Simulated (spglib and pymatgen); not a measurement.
```yaml
crystal:
  lattice:
    - [6.23782, -2.01578, 0.00000]
    - [6.23782, 2.01578, 0.00000]
    - [-4.54722, 0.00000, 8.40332]
  atoms:
    - { symbol: Ba, position: [0.17573, 0.17573, 0.14237] }
    - { symbol: Ba, position: [0.82427, 0.82427, 0.85763] }
    - { symbol: Ni, position: [0.03395, 0.03395, 0.69140] }
    - { symbol: Ni, position: [0.96605, 0.96605, 0.30860] }
    - { symbol: Ni, position: [0.33615, 0.33615, 0.57454] }
    - { symbol: Ni, position: [0.66385, 0.66385, 0.42546] }
    - { symbol: Ni, position: [0.50000, 0.50000, 0.50000] }
    - { symbol: Ge, position: [0.85616, 0.85616, 0.44861] }
    - { symbol: Ge, position: [0.14384, 0.14384, 0.55139] }
    - { symbol: Ge, position: [0.46821, 0.46821, 0.19938] }
    - { symbol: Ge, position: [0.53179, 0.53179, 0.80062] }
```

Question: Convert this structure to an XYZ file.

Answer: 
```xyz
11
Lattice="6.2378 -2.0158 0.0000 6.2378 2.0158 0.0000 -4.5472 0.0000 8.4033" Properties=species:S:1:pos:R:3 pbc="T T T"
Ba     1.5450     0.0000     1.1964
Ba     6.3835     0.0000     7.2069
Ni    -2.7204     0.0000     5.8101
Ni    10.6488     0.0000     2.5933
Ni     1.5811     0.0000     4.8280
Ni     6.3473     0.0000     3.5753
Ni     3.9642     0.0000     4.2017
Ge     8.6412     0.0000     3.7698
Ge    -0.7128     0.0000     4.6335
Ge     4.9346     0.0000     1.6755
Ge     2.9938     0.0000     6.7279
```

The structure is the DFT-relaxed one (GGA, GGA+U or r2SCAN) of Materials Project entry mp-1095498. By spglib and pymatgen, symprec 0.01 Å.
